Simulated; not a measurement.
Input for the program: U-PBE0/def2-TZVPP on AlF (SMILES [F][Al]), 2S+1 = 3, a spin state set in the input, which need not be the lowest.

Input for the program:
```yaml
crystal:
  periodic: [false, false, false]
  atoms:
    - {symbol: F, position_ang: [-0.00000000, -0.00000000, -0.98439667]}
    - {symbol: Al, position_ang: [0.00000000, 0.00000000, 0.68150539]}
basis:
  gaussian:
    orbitals: def2-TZVPP
hamiltonian:
  xc: {name: PBE0}
magnetization: {spin_polarized: true, initial_magnetization: 2}
```

**Question.** What total energy does the run end on?

**Answer.** -342.0584 hartree.
